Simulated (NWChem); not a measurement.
CH$_{4}$ClGaO; SMILES [CH3][Ga]([OH])[Cl]

```xyz
8

Ga    -0.0301    -0.3114     0.0001
Cl     0.1560     1.8437     0.0000
C      1.4912    -1.5154    -0.0001
H      2.1063    -1.3426    -0.8953
H      1.1470    -2.5586     0.0092
H      2.1175    -1.3300     0.8847
O     -1.7081    -0.8957    -0.0001
H     -2.3723    -0.1983    -0.0005
```
Atoms are numbered in this order, from 1.

All runs: NWChem. Pople sets run with spherical d functions. Geometry: optimised at PBE0/def2-SVP.

**Question.** Taking TPSS/6-311G** as the yardstick, which of these has the fewest basis functions while keeping “highest occupied level (eV)” within 0.1 eV of it: TPSS/3-21G; TPSS/STO-3G; TPSS/6-31G*?

**Answer.** none of them.
| level | basis functions | highest occupied level (eV) |
|---|---|---|
| TPSS/STO-3G | 41 | -0.26 |
| TPSS/3-21G | 61 | -6.98 |
| TPSS/6-31G* | 86 | -7.23 |
| TPSS/6-311G** | 130 | -7.35 |

The yardstick is one finite set, not the basis-set limit.
